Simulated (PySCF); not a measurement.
Gas-phase reaction: 2 GeH₃F + GeH₂F₂ + 4 C ⇌ Ge₃H₈ + 4 CF

Energies from PySCF, thermal terms from the rigid-rotor harmonic-oscillator model, ideal gas at 1 bar. † marks an energy on the PBE0/def2-TZVP geometry and frequencies; other levels use their own. MP2 freezes the core. 6-31G* has spherical d functions here. Open shells (unrestricted): C (multiplicity 3), CF (multiplicity 2); the rest are closed-shell singlets. Spin-orbit splitting is ignored; it lowers the true energy and changes the entropy of C, CF. B3LYP is the form with VWN-RPA correlation. Ge: all electrons, no relativistic terms. GeH₂F₂: computed as isolated molecules; such fragments, hydroxides, amides, oligomers or adducts are transient or little studied in the gas. MP2 isn't extrapolated to the basis-set limit.

| level | ΔH°(298 K), kJ |
|---|---|
| B3LYP/6-31G* | -741 |
| B3LYP/def2-TZVP† | -691 |
| BLYP/def2-TZVP† | -735 |
| HF/6-31G* | -276 |
| M06-2X/def2-TZVP† | ___ |
| MP2/def2-TZVPP† | ___ |
| PBE/def2-TZVP† | -828 |
| PBE0/def2-QZVP† | ___ |
| ωB97M-V/def2-TZVP† | ___ |

Q: Complete the blanks.

A: 
- M06-2X/def2-TZVP†, ΔH°(298 K), kJ: -609
- MP2/def2-TZVPP†, ΔH°(298 K), kJ: -603
- PBE0/def2-QZVP†, ΔH°(298 K), kJ: -735
- ωB97M-V/def2-TZVP†, ΔH°(298 K), kJ: -699
